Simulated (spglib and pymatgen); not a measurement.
Space group P6/mmm (No. 191); a = b = 5.818 Å, c = 4.501 Å, α = β = 90.00°, γ = 120.00°

| atom | site | symmetry | x | y | z |
|---|---|---|---|---|---|
| Rb | 1a | 6/mmm | 0.0000 | 0.0000 | 0.0000 |
| Au | 2c | -6m2 | 0.3333 | 0.6667 | 0.0000 |
| Au | 3g | mmm | 0.5000 | 0.5000 | 0.5000 |

Problem. List the spots of the zero-order Laue zone for the beam along [101].

Solution. one of each Friedel pair, out to 0.75 1/Å (kinematic intensities, thin crystal, no double diffraction; above 0.5 % of the strongest):

```tsv
hkl	g (1/Å)	d (Å)	I (%)
010	0.198	5.039	19
1 0 -1	0.298	3.357	5.1
1 -1 -1	0.298	3.357	5.1
020	0.397	2.519	55
1 1 -1	0.409	2.443	100
1 -2 -1	0.409	2.443	100
2 -1 -2	0.562	1.780	12
1 2 -1	0.570	1.754	1.7
1 -3 -1	0.570	1.754	1.7
030	0.595	1.680	11
2 0 -2	0.596	1.678	29
2 -2 -2	0.596	1.678	29
2 1 -2	0.688	1.454	6.7
2 -3 -2	0.688	1.454	6.7
1 3 -1	0.749	1.335	0.9
1 -4 -1	0.749	1.335	0.9
```

The structure is the DFT-relaxed one (GGA, GGA+U or r2SCAN) of Materials Project entry mp-1209. Analysis: spglib and pymatgen, 0.01 Å.
